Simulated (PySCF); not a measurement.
Gas-phase reaction: 2 NH3 + 4 C2H2 (acetylene) = 2 HCN + 3 C2H4

Energies from PySCF (xtb for GFN2), thermal terms from the rigid-rotor harmonic-oscillator model, ideal gas at 1 bar. The comparison is the NASA 1993 polynomial table, which mixes measured and estimated data. † marks an energy on the PBE0/def2-TZVP geometry and frequencies; other levels use their own. MP2 freezes the core. All species are closed-shell singlets. For this reaction the table lies outside the span of B3LYP, CCSD(T), M06-2X, MP2, PBE0, r2SCAN, ωB97M-V, ωB97X-V in their largest bases here; which side is off was not settled. MP2 isn't extrapolated to the basis-set limit; its ΔH°(298 K) is -470.3 kJ in def2-SVP and -403.7 kJ in def2-TZVPP. The harmonic model lacks anharmonicity and excited electronic states, which grow with temperature; levels with a mode under 35 cm⁻¹ are left out.

```tsv
level	ΔH°(298 K), kJ	minus table	ΔG°(600 K), kJ
table	-393.4	-	-311.9
GFN2-xTB	-360.6	32.8	-275.6
MP2/def2-SVP†	-470.3	-76.9	-389.7
MP2/def2-TZVPP†	-403.7	-10.3	-323.0
PBE0/def2-QZVP†	-431.3	-37.9	-350.6
PBE0/def2-SVP†	-498.5	-105.1	-417.9
PBE0/def2-TZVP	-449.6	-56.2	-368.9
r2SCAN/def2-TZVP†	-444.4	-51.0	-363.8
ωB97X-V/def2-TZVP†	-454.6	-61.2	-374.0
```
